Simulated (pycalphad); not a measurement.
Computed with pycalphad from the COST 507 light-alloy database (1999), at 1 atm. These are 1990s assessments: newer ones move some temperatures and phases. Amounts are mole fractions of atoms.

### Question
Give the equilibrium state of Zn-79.66Sn (wt.%) at 77 °C.

### Answer
BCT_A5, fraction 0.685, with 99.86 Sn wt.%; HCP_ZN, fraction 0.315, with <0.01 Sn wt.%.

### Question
Give the equilibrium state of Zn-79.66Sn (wt.%) at 277 °C.

### Answer
```
T = 550.00 K, P = 101325 Pa, N = 1 mol of atoms
G = -30144 J/mol, H = 16620 J/mol, S = 85.03 J/(mol K)  (SER reference)
chemical potentials (J/mol): Zn -25116, Sn -32475
phase             fraction      x(Zn)      x(Sn)
LIQUID              0.9810     0.3035     0.6965
HCP_ZN              0.0190     0.9988     0.0012
```

HCP_ZN is hcp (Zn); BCT_A5 is bct (Sn).
